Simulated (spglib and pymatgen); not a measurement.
**NaTlO: one structure**

```cif
data_Na2O2Tl2
_chemical_formula_sum 'Na2 Tl2 O2'
_space_group_name_H-M_alt 'P63mc'
_space_group_IT_number 186
_space_group_name_Hall 'P 6c -2c'
_cell_length_a 3.48439
_cell_length_b 3.48439
_cell_length_c 11.39459
_cell_angle_alpha 90.000
_cell_angle_beta 90.000
_cell_angle_gamma 120.000
loop_
_atom_site_label
_atom_site_type_symbol
_atom_site_symmetry_multiplicity
_atom_site_Wyckoff_symbol
_atom_site_fract_x
_atom_site_fract_y
_atom_site_fract_z
_atom_site_occupancy
Na1 Na 2 b 0.33333 0.66667 0.39389 1
Tl1 Tl 2 b 0.33333 0.66667 0.11572 1
O1 O 2 a 0.00000 0.00000 0.49040 1
```

Problem. With the formal charges Na +1, Tl +1, O -2, give the electrostatic site potentials and the Ewald energy per formula unit.

Solution. Ewald energy -27.41 eV per NaTlO (-2645 kJ/mol). Potentials: Na (2b) -12.15 V, Tl (2b) -9.98 V, O (2a) 16.35 V (zero of potential: the cell average). This is the point-charge term alone, without repulsion, polarisation or covalency.

Structure: Materials Project mp-1220867, relaxed with DFT. By spglib and pymatgen, symprec 0.01 Å.
